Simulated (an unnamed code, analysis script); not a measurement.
# Collinear and non-collinear states of MnAs

Wanted: the lowest arrangement of moments that fits this cell of MnAs.

Program: the unnamed code. Level of theory: PBE, PAW set soft_1. Results are calculated unless marked as measured.

Experimental background.

“Tunable Second-Order Structural Transition in As-Deficient MnAs” (2024, arxiv:2408.07781) quotes from earlier work for MnAs, hexagonal NiAs-type (stoichiometric single crystal from earlier work, 0 K): moment (saturation moment per Mn at 0 K, earlier single crystal) 3.4 ± 0.03 μB [literature value quoted from ref. [15]; 0 K value is necessarily extrapolated].

The database entry behind the starting cell differs from later determinations by our own check (0.1 to 0.3 % short, probably kX units), so it need not match the best structure at ambient conditions.

## Step 1: Set-up

The structure is hexagonal, space group P6_3/mmc (No. 194). The conventional cell has a = 3.710 Å, b = 3.710 Å, c = 5.691 Å, α = 90.00°, β = 90.00°, γ = 120.00°. Nearest to Mn lie 6 As at 2.57 Å and 2 Mn at 2.85 Å. Nearest to As lie 6 Mn at 2.57 Å. Farther neighbours are not listed.

The cell of this run holds 8 atoms, 4 of them with a starting moment; values «a cell» refer to the cell of the run in question.

## Step 2: Two spin channels first

The work starts on two spin channels, which tell the size of the moments.

Contents of input.yaml:

```yaml
crystal:
  lattice:
    - [3.71, 0.0, 0.0]
    - [-1.855, 3.212954248, 0.0]
    - [0.0, 0.0, 11.382]
  atoms:
    - { symbol: Mn, position: [0.0, 0.0, 0.0], spin: 3.5 }
    - { symbol: Mn, position: [0.0, 0.0, 0.5], spin: 3.5 }
    - { symbol: Mn, position: [0.0, 0.0, 0.25], spin: 3.5 }
    - { symbol: Mn, position: [0.0, 0.0, 0.75], spin: 3.5 }
    - { symbol: As, position: [0.3333333333, 0.6666666667, 0.125] }
    - { symbol: As, position: [0.3333333333, 0.6666666667, 0.625] }
    - { symbol: As, position: [0.6666666667, 0.3333333333, 0.375] }
    - { symbol: As, position: [0.6666666667, 0.3333333333, 0.875] }
magnetization:
  spin_polarized: true
kpoints:
  mp_grid: { grid: [8, 8, 2] }
hamiltonian:
  xc: pbe
  pseudopotentials: { kind: paw, paw: { folder: soft_1 } }
scf:
  occupations: { method: fermi_dirac, width: 0.05 }
  max_iter: 120
  convergence: { dr2_threshold: 1.0e-08 }
  lower_state_search: "off"
output:
  write_density: true
  write_potential: true
  elf: true
  volumetric_format: npy
```

Run with:

```
dft run input.yaml --threads 2 --pin off --max-ram 5632MiB --backend cpu --events-out ev --progress --plain --runs-dir out
```

Numbers of over 12 decimals in the logs are rounded to 6 here.

The log of the run:

```text
Engine: dft, aarch64-unknown-linux-gnu
Pseudopotentials: kind: paw
Pseudopotential: Mn, paw, valence charge 15, recommended cutoff 420 eV (normal), soft_1/Mn.paw
Pseudopotential: As, paw, valence charge 15, recommended cutoff 420 eV (normal), soft_1/As.paw
Functional definition: PBE
  parameter kappa = 0.804
  parameter beta = 0.066725
  exchange = pbe_x(kappa = kappa, mu = beta*pi^2/3)
  correlation = pbe_c(beta = beta)
Crystal: 8 atoms, lattice volume = 135.674 Å³
Basis set: ecut = 420 eV, 2667 PW (Γ)
Bands: 81, of which v1, the nominal top of the filled ones, is band 60 counted from 1 (59 counted from 0)
Symmetry: 48 space group operations
Space group: P63/mmc (ITA 194), of the structure as read, at distance tolerance 5.1e-5 Å
Magnetic group: BNS 194.263 (UNI 1493), of the structure as read, at distance tolerance 5.1e-5 Å
k-points: 20 of 128
Non-local potential: Mn, projectors of the file, l = 0: 3, l = 1: 2, l = 2: 3, l = 3: 1
Non-local potential: As, projectors of the file, l = 0: 2, l = 1: 2, l = 2: 3, l = 3: 1
PAW form: soft (Blöchl's): semilocal exchange-correlation on the pseudo side does not see the compensation charge
PAW one-centre angular grid: Mn, 590 points (default); XC on 64 Gauss nodes
PAW one-centre angular grid: As, 590 points (default); XC on 64 Gauss nodes
Initial density: superposition of atomic densities (chi_scale 0.1, normalization cell)
Starting moments: Σ|m| = 14 μB on 4 of 8 sites
Initial wavefunctions: pseudopotential atomic-orbital guess
Functional: x = pbe(κ = 0.804, μ = 0.219515), c = pbe(β = 0.066725)
SCF iter   1: F=—  HF=-35021.871759 eV  |F-HF|=—  |Δ(HF+E_count)|=         —  Δρ=3.28e-2 (↑2.71e-2 ↓3.28e-2)  dr2=4.63e0  dr2_m=1.62e-1  M=12.158 μB ∫|m|=13.502 μB  β_m=0.30  ethr=3.10e-3  ⟨swp⟩=5.3  Hψ=10461  notcnv=0  defer=26
preconditioner: auto → Kerker (q_TF=auto, 2.673 Å⁻¹)  [metal: Δε(μ)=0.021 eV  Ē_g=8.081 eV  σ=0.050 eV  W_gap=0.10  n_scr=50 (ndim 8)  ℏωp=22.1 eV  f_vac=0.000  D(μ)=5.30/eV (n_scr^D=50)]
spin=Collinear: Kerker preconditioning applied to the charge; magnetization (m = ρ↑ − ρ↓) channel mixes plain (no charge-response kernel on spin).
SCF iter   2: F=—  HF=-35021.621859 eV  |F-HF|=—  |Δ(HF+E_count)|=   2.50e-1  Δρ=1.48e-2 (↑1.15e-2 ↓1.48e-2)  dr2=7.16e-1  dr2_m=8.78e-2  M=12.373 μB ∫|m|=13.751 μB  β_m=0.30  ethr=3.10e-3  ⟨swp⟩=2.0  Hψ=4319  notcnv=0  defer=331
Mixer restart at iter 2: flushing history
spin-set hold released at iteration 2 (the charge has settled, or the pull on large starting moments outlasts its swing): the magnetisation degrees of freedom join the quasi-Newton model from the next iteration; the mixer history was flushed
SCF iter   3: F=—  HF=-35021.635159 eV  |F-HF|=—  |Δ(HF+E_count)|=   1.33e-2  Δρ=1.15e-2 (↑8.94e-3 ↓1.15e-2)  dr2=4.94e-1  dr2_m=4.63e-2  M=12.362 μB ∫|m|=13.791 μB  β_m=0.65  ethr=5.97e-4  ⟨swp⟩=1.9  Hψ=3323  notcnv=0  defer=331
SCF iter   4: F=—  HF=-35021.623083 eV  |F-HF|=—  |Δ(HF+E_count)|=   1.21e-2  Δρ=6.19e-3 (↑4.51e-3 ↓6.19e-3)  dr2=1.34e-1  dr2_m=2.28e-3  M=12.464 μB ∫|m|=13.996 μB  β_m=0.69  ethr=4.11e-4  ⟨swp⟩=2.1  Hψ=4363  notcnv=0  defer=331
SCF iter   5: F=—  HF=-35021.614200 eV  |F-HF|=—  |Δ(HF+E_count)|=   8.88e-3  Δρ=2.06e-3 (↑2.06e-3 ↓1.53e-3)  dr2=2.04e-2  dr2_m=1.25e-3  M=12.415 μB ∫|m|=13.981 μB  β_m=0.84  ethr=1.12e-4  ⟨swp⟩=2.1  Hψ=4620  notcnv=0  defer=313
SCF iter   6: F=—  HF=-35021.613556 eV  |F-HF|=—  |Δ(HF+E_count)|=   6.44e-4  Δρ=8.94e-4 (↑8.94e-4 ↓7.54e-4)  dr2=5.60e-3  dr2_m=1.59e-5  M=12.445 μB ∫|m|=14.016 μB  β_m=0.92  ethr=1.70e-5  ⟨swp⟩=1.9  Hψ=3894  notcnv=0  defer=313
SCF iter   7: F=—  HF=-35021.613357 eV  |F-HF|=—  |Δ(HF+E_count)|=   1.99e-4  Δρ=4.59e-4 (↑4.59e-4 ↓3.69e-4)  dr2=1.13e-3  dr2_m=5.30e-6  M=12.460 μB ∫|m|=14.030 μB  β_m=0.96  ethr=4.67e-6  ⟨swp⟩=1.1  Hψ=2944  notcnv=0  defer=313
SCF iter   8: F=—  HF=-35021.613337 eV  |F-HF|=—  |Δ(HF+E_count)|=   1.99e-5  Δρ=6.56e-5 (↑6.56e-5 ↓6.03e-5)  dr2=1.37e-5  dr2_m=2.11e-7  M=12.468 μB ∫|m|=14.035 μB  β_m=0.79  ethr=9.40e-7  ⟨swp⟩=2.9  Hψ=4908  notcnv=0  defer=313
SCF iter   9: F=—  HF=-35021.613320 eV  |F-HF|=—  |Δ(HF+E_count)|=   1.75e-5  Δρ=4.18e-5 (↑4.05e-5 ↓4.18e-5)  dr2=6.94e-6  dr2_m=3.88e-8  M=12.469 μB ∫|m|=14.036 μB  β_m=0.89  ethr=1.14e-8  ⟨swp⟩=2.0  Hψ=4675  notcnv=0  defer=313
SCF iter  10: F=—  HF=-35021.613319 eV  |F-HF|=—  |Δ(HF+E_count)|=   9.21e-7  Δρ=1.94e-5 (↑8.78e-6 ↓1.94e-5)  dr2=1.01e-6  dr2_m=7.02e-8  M=12.468 μB ∫|m|=14.035 μB  β_m=0.95  ethr=5.78e-9  ⟨swp⟩=2.0  Hψ=3906  notcnv=0  defer=313
SCF iter  11: F=—  HF=-35021.613319 eV  |F-HF|=—  |Δ(HF+E_count)|=   1.19e-7  Δρ=4.91e-6 (↑2.55e-6 ↓4.91e-6)  dr2=5.08e-8  dr2_m=1.02e-8  M=12.468 μB ∫|m|=14.035 μB  β_m=0.97  ethr=8.45e-10  ⟨swp⟩=2.0  Hψ=3659  notcnv=0  defer=313
SCF iter  12: F=-35021.613319 eV  HF=-35021.613319 eV  |F-HF|=4.07e-9  |Δ(HF+E_count)|=   1.05e-8  Δρ=1.60e-6 (↑1.60e-6 ↓4.77e-7)  dr2=4.63e-9  dr2_m=5.68e-10  M=12.468 μB ∫|m|=14.035 μB  ethr=8.33e-12  ⟨swp⟩=8.8  Hψ=11166  notcnv=0
SCF 1 converged in 12 iterations: F = -35021.613319 eV  dr2 = 4.63e-9
  greatest PAW one-centre occupation: 1.000 electrons in one spin orbital (limit 2), on the Mn atom at site 3 (counted from 0), in its partial waves of l = 1
SCF converged after 12 iterations
Magnetization: 12.4682 μB (66.2341 up, 53.7659 down)
Absolute magnetization: 14.0304 μB (∫|ρ↑−ρ↓|, with the PAW one-centre terms)
Spin contamination: 0.5150 ħ² per cell (⟨S²⟩ above its minimum at these occupations)
Per-site moments (μB) at R_I (Å): [(3.141731, 1.060715), (3.141731, 1.060715), (3.141731, 1.060715), (3.141731, 1.060715), (-0.128527, 1.060715), (-0.128527, 1.060715), (-0.128527, 1.060715), (-0.128527, 1.060715)]
Free energy (F): -35021.613319 eV
Harris-Foulkes:  -35021.613319 eV  (|F-HF|=4.07e-9)
Internal energy: -35021.562474 eV  (E = F + TS)
E sigma→0 (E₀):  -35021.587896 eV
Entropy (-TS):   -0.050845 eV (-6.356 meV/atom)
Fermi energy:    12.912510 eV
--- Per-component energies (eV) ---
  E_band       = -1877.465674
  E_kinetic    = 1655.885180
  E_local      = -16217.145981  (includes V_loc(G=0)·N_el)
  E_nonlocal   = 278.264946
  E_hartree    = 7560.940435
  E_xc         = -714.880032
  E_vxc        = -848.934774  (∫ρ·V_xc dr)
  E_paw        = -13375.113676  (= ΣΔE_a)
  E_vpaw       = -1867.422873  (= ΣTr[D̂ρ^β])
  E_aug_tail   = 0.000379  (compensation charges beyond the density's cutoff)
  E_ewald      = -14209.513726
  E_smearing   = -0.050845  (= −TS)
  E_closure    = -0.000000  (closes the sum)
  Σ components = -35021.613319   (vs F -35021.613319, Δ=0.00e0)
--- Band table (eV; the first three rows and the last of 40) ---
  k-point 0 ↑: bands = [... 56 lower, 10.3677, 10.3677, 11.0766, 11.0766, 11.8662, 11.8662, 12.4396, 13.4526, ... 17 higher]
  k-point 1 ↑: bands = [... 56 lower, 10.7743, 10.7743, 10.7743, 10.7743, 12.1268, 12.1268, 13.0885, 13.0885, ... 17 higher]
  k-point 2 ↑: bands = [... 56 lower, 10.3696, 10.3696, 10.9996, 11.0700, 12.0970, 12.0970, 12.4003, 12.4220, ... 17 higher]
  k-point 19 ↓: bands = [... 56 lower, 13.5259, 13.5259, 13.8487, 13.8487, 13.9660, 13.9660, 13.9956, 13.9956, ... 17 higher]
```

Elapsed: 17 s, on 2 threads of Arm Neoverse V1, shared host; peak memory 0.61 GiB.

Spin moment in the atom's sphere by atom:

| atom | spin moment in the atom's sphere (μB) |
| --- | --- |
| Mn1 | 3.14 |
| Mn2 | 3.14 |
| Mn3 | 3.14 |
| Mn4 | 3.14 |
| As5 | -0.13 |
| As6 | -0.13 |
| As7 | -0.13 |
| As8 | -0.13 |

Tables count atoms from 1; parts of the log count from 0.

The run ends ferromagnetic on the main sites, with smaller opposed moments on others, with a net moment of 12.5 μB a cell. Only this order was typed.

Spin density in the ac plane at fractional y = 0.000, with atoms of Mn within 0.2 Å of it.

Values in e/Å³, 24 rows by 14 columns, each cell a mean:
```
3.2 2.0 0.7 0.2 0.1 0.0 0.0 0.0 0.0 0.0 0.1 0.3 1.0 2.3
0.3 0.2 0.1 0.1 0.0 0.0 0.0 0.0 0.0 0.0 0.0 0.1 0.2 0.3
0.0 0.0 0.0 0.0 0.0 0.0 0.0 0.0 0.0 0.0 0.0 0.0 0.0 0.0
0.1 0.1 0.0 0.0 0.0 0.0 0.0 0.0 0.0 0.0 0.0 0.0 0.0 0.1
0.9 0.6 0.3 0.1 0.0 0.0 0.0 0.0 0.0 0.0 0.0 0.1 0.4 0.7
5.2 3.2 1.1 0.3 0.1 0.0 0.0 0.0 0.0 0.0 0.1 0.4 1.5 3.7
3.3 2.0 0.7 0.2 0.1 0.0 0.0 0.0 0.0 0.0 0.1 0.3 1.0 2.4
0.3 0.3 0.1 0.1 0.0 0.0 0.0 0.0 0.0 0.0 0.0 0.1 0.2 0.3
0.0 0.0 0.0 0.0 0.0 0.0 0.0 0.0 0.0 0.0 0.0 0.0 0.0 0.0
0.1 0.1 0.0 0.0 0.0 0.0 0.0 0.0 0.0 0.0 0.0 0.0 0.0 0.1
1.0 0.6 0.3 0.1 0.0 0.0 0.0 0.0 0.0 0.0 0.0 0.1 0.4 0.7
5.2 3.2 1.1 0.3 0.1 0.0 0.0 0.0 0.0 0.0 0.1 0.4 1.5 3.7
3.3 2.0 0.8 0.2 0.1 0.0 0.0 0.0 0.0 0.0 0.1 0.3 1.0 2.4
0.3 0.2 0.1 0.1 0.0 0.0 0.0 0.0 0.0 0.0 0.0 0.1 0.1 0.3
0.0 0.0 0.0 0.0 0.0 0.0 0.0 0.0 0.0 0.0 0.0 0.0 0.0 0.0
0.1 0.0 0.0 0.0 0.0 0.0 0.0 0.0 0.0 0.0 0.0 0.0 0.0 0.0
1.0 0.7 0.3 0.1 0.0 0.0 0.0 0.0 0.0 0.0 0.0 0.2 0.4 0.8
5.2 3.2 1.1 0.3 0.1 0.0 0.0 0.0 0.0 0.0 0.1 0.4 1.4 3.7
3.3 2.0 0.7 0.2 0.1 0.0 0.0 0.0 0.0 0.0 0.1 0.3 1.0 2.4
0.3 0.2 0.1 0.0 0.0 0.0 0.0 0.0 0.0 0.0 0.0 0.1 0.1 0.2
0.0 0.0 0.0 0.0 0.0 0.0 0.0 0.0 0.0 0.0 0.0 0.0 0.0 0.0
0.1 0.1 0.0 0.0 0.0 0.0 0.0 0.0 0.0 0.0 0.0 0.0 0.0 0.1
1.0 0.7 0.3 0.1 0.0 0.0 0.0 0.0 0.0 0.0 0.0 0.1 0.4 0.8
5.3 3.2 1.1 0.3 0.1 0.0 0.0 0.0 0.0 0.0 0.1 0.4 1.5 3.8
```
Columns run along a (3.7 Å), rows up along c (11.4 Å). Atoms in or near the plane, at fractional coordinates: Mn at (0.00, 0.00), Mn at (0.00, 0.50), Mn at (0.00, 0.25), Mn at (0.00, 0.75).

Valence density in the ac plane at fractional y = 0.000, with atoms of Mn within 0.2 Å of it. It is the smooth field of the valence electrons, not physical close to the nuclei.

Ten steps, logarithmic in the rise over the least value, from '_' (0 e/Å³) to '@' (23 e/Å³), each cell a mean:
```
@@##++::____________..--**%%
==--::..______________..::--
__________........__________
....________......______....
**++--..______________::==++
@@%%**::____________..==##@@
@@%%++::____________..--**%%
==--::..______________..::--
__________........__________
....________......________..
**++--..______________::==++
@@%%**::____________..==##@@
@@%%++::____________..--**%%
==--::..______________..::--
__________........__________
....________......________..
**++--..______________::==**
@@%%**::____________..==##@@
@@%%++::____________..--**%%
==--::..______________..::--
__________........__________
....________......______....
**++--..______________::==++
@@%%**::____________..==##@@
```
Columns run along a (3.7 Å), rows up along c (11.4 Å). Atoms in or near the plane, at fractional coordinates: Mn at (0.00, 0.00), Mn at (0.00, 0.50), Mn at (0.00, 0.25), Mn at (0.00, 0.75).

ELF in the ac plane at fractional y = 0.000, with atoms of Mn within 0.2 Å of it. It is the smooth field of the valence electrons, not physical close to the nuclei.

Ten even steps from '0' (0.16) to '9' (0.76), each cell a mean:
```
86300122210147
21013566652001
11246766776321
00135666665210
43101445431014
98510011100268
86300122210147
21013566652001
11246766776321
00135666665210
43101345431014
98510011100268
86300122210147
21013566652001
11246766776321
00135666665210
53101344431024
98510111100268
86300122210147
21013566652001
11246766776321
00135666665210
43101345431024
98510111100268
```
Columns run along a (3.7 Å), rows up along c (11.4 Å). Atoms in or near the plane, at fractional coordinates: Mn at (0.00, 0.00), Mn at (0.00, 0.50), Mn at (0.00, 0.25), Mn at (0.00, 0.75).

## Step 3: Mesh refined

Levels at the Fermi energy are partly filled, so moments and energy differences can hang on the k-mesh, and the state is solved again on a denser one.

input.yaml, the sections that differ from step 2:

```yaml
crystal:
  lattice:
    - [3.71, 0.0, 0.0]
    - [-1.855, 3.212954248, 0.0]
    - [0.0, 0.0, 11.382]
  atoms:
    - { symbol: Mn, position: [0.0, 0.0, 0.0], spin: 3.14 }
    - { symbol: Mn, position: [0.0, 0.0, 0.5], spin: 3.14 }
    - { symbol: Mn, position: [0.0, 0.0, 0.25], spin: 3.14 }
    - { symbol: Mn, position: [0.0, 0.0, 0.75], spin: 3.14 }
    - { symbol: As, position: [0.3333333333, 0.6666666667, 0.125] }
    - { symbol: As, position: [0.3333333333, 0.6666666667, 0.625] }
    - { symbol: As, position: [0.6666666667, 0.3333333333, 0.375] }
    - { symbol: As, position: [0.6666666667, 0.3333333333, 0.875] }
kpoints:
  mp_grid: { grid: [12, 12, 4] }
basis:
  ecutwfc: 420.0
checkpoint:
  read: start
  write: ck
  compress: false
  write_wavefunctions: false
  write_every: 100000
# magnetization, hamiltonian, scf: as in step 2
# output: removed
```

Run with:

```
dft run input.yaml --threads 4 --pin off --max-ram 11264MiB --backend cpu --events-out ev --progress --plain --runs-dir out
```

The log of the run:

```text
[...]
Per-site moments (μB) at R_I (Å): [(3.140812, 1.060715), (3.140812, 1.060715), (3.140812, 1.060715), (3.140812, 1.060715), (-0.126376, 1.060715), (-0.126376, 1.060715), (-0.126376, 1.060715), (-0.126376, 1.060715)]
Free energy (F): -35021.613128 eV
[...]
Internal energy: -35021.568345 eV  (E = F + TS)
E sigma→0 (E₀):  -35021.590736 eV
Entropy (-TS):   -0.044783 eV (-5.598 meV/atom)
Fermi energy:    12.902809 eV
[...]
[key lines of the parts left out:]
SCF converged after 7 iterations
Magnetization: 12.4802 μB (66.2401 up, 53.7599 down)
```

It took 15 s on 4 threads; peak memory 1.1 GiB.

Spin moment in the atom's sphere by atom:

| atom | spin moment in the atom's sphere (μB) |
| --- | --- |
| Mn1 | 3.14 |
| Mn2 | 3.14 |
| Mn3 | 3.14 |
| Mn4 | 3.14 |
| As5 | -0.13 |
| As6 | -0.13 |
| As7 | -0.13 |
| As8 | -0.13 |

The run ends ferromagnetic on the main sites, with smaller opposed moments on others, with a net moment of 12.5 μB a cell, against 12.5 μB on the first mesh.

Signs and angles in the names of the patterns follow the order of the magnetic atoms in the input, which need not be their order in space.

In the spinor runs that follow the search for lower states is off.

[end of part 1 of 2]

[Logs and program files are shortened in this print: banners, set-up blocks, solver, clock and traceback lines can be left out without a mark of their own.]

[Logs are printed without paths, hosts, clocks, repeated set-up lines and the standing remarks that a program may print on its own settings, such as how far it seeks lower states.]

[Hosts, paths, dates, database ids (printed as entryN), source tags and the programs' standing remarks are cut or masked in the printed files.]
